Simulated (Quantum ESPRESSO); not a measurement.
## Electric field gradients in KAs4BrO6

```yaml
crystal:
  lattice:
    - [5.34715, 0.00000, 0.00000]
    - [-2.67358, 4.63077, 0.00000]
    - [0.00000, 0.00000, 9.23111]
  atoms:
    - { symbol: K, position: [0.00000, 0.00000, 0.50000] }
    - { symbol: As, position: [0.66667, 0.33333, 0.79220] }
    - { symbol: As, position: [0.33333, 0.66667, 0.20780] }
    - { symbol: As, position: [0.33333, 0.66667, 0.79220] }
    - { symbol: As, position: [0.66667, 0.33333, 0.20780] }
    - { symbol: Br, position: [0.00000, 0.00000, 0.00000] }
    - { symbol: O, position: [0.50000, 0.00000, 0.31588] }
    - { symbol: O, position: [0.50000, 0.00000, 0.68412] }
    - { symbol: O, position: [0.50000, 0.50000, 0.31588] }
    - { symbol: O, position: [0.50000, 0.50000, 0.68412] }
    - { symbol: O, position: [0.00000, 0.50000, 0.31588] }
    - { symbol: O, position: [0.00000, 0.50000, 0.68412] }
```
Geometry: a computed entry of the Materials Project; it was not checked against measured cells. It is KAs4BrO6 in P6/mmm; whether this form has been observed was not checked. Stability against distortions was not tested. Forces on the atoms reach 0.23 eV/Å at this level.

Computed: field gradients by PBE PAW (JTH datasets; density from pw.x of a modified build of Quantum ESPRESSO, gradients reconstructed from it by a script), 22.5 Ha, k-mesh 5×5×3 through Γ.

| site | site symmetry | Vzz (10²¹ V/m²) | η_Q | ∣C_Q∣ (MHz) |
|---|---|---|---|---|
| K (atom 1) | 6/mmm | 0.97 | 0.00 | 1.37 (³⁹K) |
| As (atoms 2, 3, 4, 5) | 3m | -20.70 | 0.00 | 157 (⁷⁵As) |
| Br (atom 6) | 6/mmm | -0.27 | 0.00 | 2.05 (⁷⁹Br) |
| O (atoms 7, 8, 9, 10, 11, 12) | 2mm | 10.17 | 0.90 | 6.30 (¹⁷O) |

Quadrupole moments taken as inputs (sizes, barn, from the tables of PySCF and pymatgen): ³⁹K 0.0585, ⁷⁵As 0.314, ⁷⁹Br 0.313, ¹⁷O 0.0256.

Principal values are ordered |Vxx| ≤ |Vyy| ≤ |Vzz|, η = (Vxx − Vyy)/Vzz, and C_Q = eQVzz/h is given by its size. Cores are frozen. Against all-electron runs on small test molecules, this scheme's |Vzz| missed by +10 % on K, −8 % on As, −5 % on Br, −2 to +6 % on O.
